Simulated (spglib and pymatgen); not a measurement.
Space group Immm (No. 71); a = 4.151 Å, b = 5.340 Å, c = 8.205 Å, α = β = γ = 90.00°

```
atom  site  symmetry       x       y       z
----  ----  --------  ------  ------  ------
Ho      4j       mm2  0.0000  0.5000  0.2028
Al      2a       mmm  0.0000  0.0000  0.0000
Ni      4h       m2m  0.0000  0.2330  0.5000
```

**Question.** Do the factor-group analysis of the Γ-point phonons.

**Answer.** Point group mmm, 5 atoms in the primitive cell, 15 modes. Γ = 2Ag + B1g + B2g + 2B3g + 3B1u + 3B2u + 3B3u. Acoustic: B1u + B2u + B3u. IR active: 2B1u + 2B2u + 2B3u. Raman active: 2Ag + B1g + B2g + 2B3g. Silent: none. (Labels as in phonopy's character tables, standard setting.)

The structure is the DFT-relaxed one (GGA, GGA+U or r2SCAN) of Materials Project entry mp-1069801. (spglib and pymatgen; tolerance 0.01 Å.)
